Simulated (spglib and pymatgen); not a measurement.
This cell was written in a non-standard basis with a shifted origin.

```
CELL_PARAMETERS angstrom
     -4.22288     2.43808     4.04923
     -4.22288    -2.43808     8.09847
      0.00000     9.75232     4.04923
ATOMIC_POSITIONS crystal
  Co 0.72982 0.39474 0.59905
  Co 0.59466 0.47646 0.02532
  Co 0.25008 0.38628 0.83892
  Co 0.72514 0.19384 0.46008
  Co 0.15522 0.99294 0.88635
  Co 0.87728 0.47646 0.74270
  Co 0.61982 0.50474 0.39815
  Co 0.00776 0.91122 0.74270
  Co 0.26522 0.88294 0.08725
  Co 0.63496 0.00140 0.64648
  Co 0.64342 0.99294 0.39815
  Co 0.29038 0.91122 0.46008
  Co 0.44252 0.69384 0.24270
  Co 0.94252 0.19384 0.74270
  Co 0.94252 0.69384 0.74270
  Co 0.15990 0.19384 0.02532
  Co 0.24162 0.39474 0.08725
  H  0.94252 0.19384 0.24270
  H  0.94252 0.69384 0.24270
  H  0.44252 0.69384 0.74270
  Sm 0.13238 0.50398 0.39777
  Sm 0.75266 0.88370 0.08763
```

**Question.** Determine the space group and list the independent atoms.

**Answer.** Trigonal, point group -3m, Pearson symbol hR22; the primitive cell holds 22 atoms. Sites, in one of the equivalent choices of origin:

Space group R-3m, hexagonal axes (No. 166); a = b = 8.4458 Å, c = 12.1477 Å, α = β = 90.00°, γ = 120.00°

| atom | site | symmetry | x | y | z |
|---|---|---|---|---|---|
| Sm | 6c | 3m | 0.0000 | 0.0000 | 0.3449 |
| Co | 9d | .2/m | 0.5000 | 0.5000 | 0.5000 |
| Co | 18f | .2 | 0.0000 | 0.2826 | 0.0000 |
| Co | 18h | .m | 0.5039 | 0.0079 | 0.1515 |
| Co | 6c | 3m | 0.0000 | 0.0000 | 0.0962 |
| H | 9e | .2/m | 0.0000 | 0.5000 | 0.0000 |

The structure is the DFT-relaxed one (GGA, GGA+U or r2SCAN) of Materials Project entry mp-1191788. By spglib and pymatgen, symprec 0.01 Å.
